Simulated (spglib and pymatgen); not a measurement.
Total pair distribution g(r) of the ideal crystal, all pairs weighted alike, broadened by a Gaussian of σ = 0.08 Å:

```
r (Å) | g(r)
      2.1 |  0.00
      2.2 |  0.01
      2.3 | ## 0.23
      2.4 | ############### 1.94
      2.5 | ############################## 3.99
      2.6 | ################## 2.37
      2.7 | ######## 1.05
      2.8 | ######## 1.10
      2.9 | ########## 1.27
      3.0 | ########### 1.46
      3.1 | ############## 1.80
      3.2 | ############## 1.90
      3.3 | ######## 1.07
      3.4 | ### 0.34
      3.5 | ## 0.24
      3.6 | ### 0.42
      3.7 | ####### 0.94
      3.8 | ######## 1.06
      3.9 | ######## 1.02
      4.0 | ####### 0.91
      4.1 | ##### 0.65
      4.2 | #### 0.51
      4.3 | ##### 0.69
      4.4 | ###### 0.76
      4.5 | ##### 0.63
      4.6 | ####### 0.95
      4.7 | ########## 1.38
      4.8 | ######## 1.09
      4.9 | ######## 1.10
      5.0 | ############ 1.57
      5.1 | ############# 1.75
      5.2 | ######## 1.04
      5.3 | ### 0.37
      5.4 | #### 0.56
      5.5 | ######## 1.05
      5.6 | ########## 1.27
      5.7 | ######### 1.19
      5.8 | ######## 1.08
      5.9 | ####### 0.88
      6.0 | ###### 0.79
```

Question: Which structure gives this pair distribution?
(A) Sc3(ReSi2)2, C2/c (No. 15), a = 19.5934 Å, b = 5.3577 Å, c = 13.6931 Å, α = γ = 90.00°, β = 125.47°
(B) Ce2Re3Si5, P4/mnc (No. 128), a = b = 10.9913 Å, c = 5.6015 Å, α = β = γ = 90.00°
(C) CeNdSi2, Pmc2₁ (No. 26), a = 3.9573 Å, b = 5.9388 Å, c = 8.2677 Å, α = β = γ = 90.00°

Answer: B, Ce2Re3Si5, P4/mnc (No. 128), a = b = 10.9913 Å, c = 5.6015 Å, α = β = γ = 90.00°

Other candidates: Sc3(ReSi2)2, DFT-relaxed, Materials Project mp-31027; CeNdSi2, DFT-relaxed, Materials Project mp-1226607.

Coordinates from mp-1197667 of the Materials Project (computed, not measured). Analysis: spglib and pymatgen, 0.01 Å.
